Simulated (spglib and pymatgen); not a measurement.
```cif
data_Ni9Ti9
_chemical_formula_sum 'Ti9 Ni9'
_space_group_name_H-M_alt 'P-3'
_space_group_IT_number 147
_space_group_name_Hall '-P 3'
_cell_length_a 7.21892
_cell_length_b 7.21892
_cell_length_c 5.31251
_cell_angle_alpha 90.000
_cell_angle_beta 90.000
_cell_angle_gamma 120.000
loop_
_atom_site_label
_atom_site_type_symbol
_atom_site_symmetry_multiplicity
_atom_site_Wyckoff_symbol
_atom_site_fract_x
_atom_site_fract_y
_atom_site_fract_z
_atom_site_occupancy
Ti1 Ti 1 a 0.00000 0.00000 0.00000 1
Ti2 Ti 2 d 0.33333 0.66667 0.05128 1
Ti3 Ti 6 g 0.01518 0.34693 0.34896 1
Ni1 Ni 1 b 0.00000 0.00000 0.50000 1
Ni2 Ni 2 d 0.66667 0.33333 0.40066 1
Ni3 Ni 6 g 0.33930 0.30962 0.13714 1
```

**Question.** List the strongest reflections for Cu Kα radiation (λ = 1.54184 Å).

**Answer.** Simulated powder pattern, Cu Kα, λ = 1.54184 Å (kinematic, ideal powder, no thermal factors, no anomalous dispersion; the 30 strongest lines at most, above 1 %, up to 2θ = 90°):

```
2θ (°)  d (Å)  I/Imax (%)                      hkl
------  -----  ----------  -----------------------
16.69   5.313         1.3                   (0001)
21.96   4.048         4.0    (1 0 -1 1)+(0 1 -1 1)
29.93   2.986         4.9   (2 -1 -1 1)+(1 1 -2 1)
36.76   2.445         5.1    (0 1 -1 2)+(1 0 -1 2)
38.08   2.363         4.9    (1 2 -3 0)+(2 1 -3 0)
41.84   2.159         2.0  (3 -2 -1 1)+(3 -1 -2 1)
42.24   2.139          92   (1 1 -2 2)+(2 -1 -1 2)
43.42   2.084         100               (3 0 -3 0)
44.77   2.024          13    (2 0 -2 2)+(0 2 -2 2)
51.78   1.765         8.3   (3 -2 -1 2)+(1 2 -3 2)
52.80   1.734         2.1    (1 3 -4 0)+(3 1 -4 0)
53.80   1.704         1.1    (0 1 -1 3)+(1 0 -1 3)
55.77   1.648         2.2    (3 1 -4 1)+(1 3 -4 1)
58.01   1.590         1.8   (1 1 -2 3)+(2 -1 -1 3)
62.19   1.493          24   (4 -2 -2 2)+(2 2 -4 2)
70.97   1.328         2.3                   (0004)
72.80   1.299         1.9    (0 1 -1 4)+(1 0 -1 4)
75.30   1.262         7.6   (2 3 -5 2)+(5 -3 -2 2)
76.41   1.246         5.6   (2 -1 -1 4)+(1 1 -2 4)
76.96   1.239         1.5   (4 -1 -3 3)+(3 1 -4 3)
78.20   1.222         1.3    (2 0 -2 4)+(0 2 -2 4)
78.88   1.214          20    (4 1 -5 2)+(1 4 -5 2)
79.70   1.203          12               (3 3 -6 0)
81.46   1.181         1.7    (4 2 -6 0)+(2 4 -6 0)
83.50   1.158         2.8   (3 -2 -1 4)+(1 2 -3 4)
83.89   1.153         1.0  (6 -2 -4 1)+(6 -4 -2 1)
85.91   1.131         4.0    (5 0 -5 2)+(0 5 -5 2)
86.72   1.123         1.1    (1 5 -6 0)+(5 1 -6 0)
86.99   1.120         6.7    (0 3 -3 4)+(3 0 -3 4)
```

Coordinates from mp-2716 of the Materials Project (computed, not measured). (spglib and pymatgen; tolerance 0.01 Å.)
